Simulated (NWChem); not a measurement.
```
                  SMILES   formula  geometry optimised at
-  ---------------------  --------  ---------------------
A             C[SiH](C)I   C2H7ISi    PBE-D3(BJ)/def2-SVP
B                    OBI     BH2OI          PBE0/def2-SVP
C  O=C=[N][In]([Cl])[Cl]  CCl2InNO          PBE0/def2-SVP
D         Cl[Si](I)(Cl)F   SiICl2F    PBE-D3(BJ)/def2-SVP
```

Q: Rank by dipole moment, lowest first, as NWChem gives it at PBE/STO-3G, non-relativistic. Flexible species stand in one conformer each, which need not be the lowest.

A: C (0.53 D), D (1.60 D), B (2.14 D), A (2.93 D)
